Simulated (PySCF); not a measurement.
Gas-phase reaction: SnH₂ + 2 I₂ → SnI₄ + H₂

Method: PySCF energies (xtb for GFN2) plus ideal-gas RRHO corrections (1 bar). † marks an energy on the PBE0/def2-TZVP geometry and frequencies; other levels use their own. All species are closed-shell singlets. I, Sn: scalar-relativistic def2 core potential, no spin-orbit coupling. SnH₂: computed as isolated molecules; such fragments, hydroxides, amides, oligomers or adducts are transient or little studied in the gas.

LDA/def2-TZVP† gives ΔH°(298 K) = -490 kJ.

Task: What do GFN2-xTB, r2SCAN/def2-TZVP†, ωB97M-V/def2-TZVP† give?

Result: GFN2-xTB: -341 kJ; r2SCAN/def2-TZVP†: -497 kJ; ωB97M-V/def2-TZVP†: -477 kJ. For scale, ΔH°(298 K) is -490 kJ at this level, -477 kJ at ωB97M-V/def2-TZVP†, and runs from -541 to -341 kJ over the 17 levels computed.
